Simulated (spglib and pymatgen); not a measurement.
Space group I4 (No. 79); a = b = 6.539 Å, c = 4.106 Å, α = β = γ = 90.00°

```
atom  site  symmetry       x       y       z
----  ----  --------  ------  ------  ------
Li      8c         1  0.3159  0.1009  0.4989
W       2a       4..  0.0000  0.0000  0.9601
O       8c         1  0.2747  0.0886  0.0095
O       2a       4..  0.0000  0.0000  0.5089
```

The cell is strained by +3 % along [110]; perpendicular directions and fractional coordinates are kept.

Problem. What space group results, and how do the sites split?

Solution. Monoclinic, point group 2 (order 2, from 4), Pearson symbol mS20. (No energy is implied.) Sites in one of the equivalent settings:

Space group C2 (No. 5); a = 9.2482 Å, b = 4.1057 Å, c = 6.6383 Å, α = γ = 90.00°, β = 134.15°

| atom | site | symmetry | x | y | z |
|---|---|---|---|---|---|
| Li | 4c | 1 | 0.3159 | 0.4989 | 0.2150 |
| Li | 4c | 1 | 0.1009 | 0.4989 | 0.4168 |
| W | 2a | 2 | 0.0000 | 0.9601 | 0.0000 |
| O | 4c | 1 | 0.2747 | 0.0095 | 0.1861 |
| O | 4c | 1 | 0.0886 | 0.0095 | 0.3633 |
| O | 2a | 2 | 0.0000 | 0.5089 | 0.0000 |

Coordinates from mp-690542 of the Materials Project (computed, not measured). By spglib and pymatgen, symprec 0.01 Å.
